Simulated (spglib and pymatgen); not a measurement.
## MgAu$_{2}$ structure problem

Given:

```yaml
crystal:
  lattice:
    - [5.12874, -1.53948, 0.00000]
    - [5.12874, 1.53948, 0.00000]
    - [-2.68413, 0.00000, 6.89390]
  atoms:
    - { symbol: Mg, position: [0.01849, 0.01849, 0.26821] }
    - { symbol: Mg, position: [0.98151, 0.98151, 0.73179] }
    - { symbol: Au, position: [0.65004, 0.65004, 0.05577] }
    - { symbol: Au, position: [0.34996, 0.34996, 0.94423] }
    - { symbol: Au, position: [0.66478, 0.66478, 0.60004] }
    - { symbol: Au, position: [0.33522, 0.33522, 0.39996] }
```

Question: Determine the space group and list the independent atoms.

Answer: Monoclinic, point group 2/m, Pearson symbol mS12; the primitive cell holds 6 atoms. Sites, in one of the equivalent choices of origin:

Space group C2/m (No. 12); a = 10.2575 Å, b = 3.0790 Å, c = 7.3980 Å, α = γ = 90.00°, β = 111.27°

```
atom  site  symmetry       x       y       z
----  ----  --------  ------  ------  ------
Mg      4i         m  0.0185  0.0000  0.2682
Au      4i         m  0.1500  0.5000  0.0558
Au      4i         m  0.3352  0.0000  0.4000
```

Coordinates from mp-1185854 of the Materials Project (computed, not measured). By spglib and pymatgen, symprec 0.01 Å.
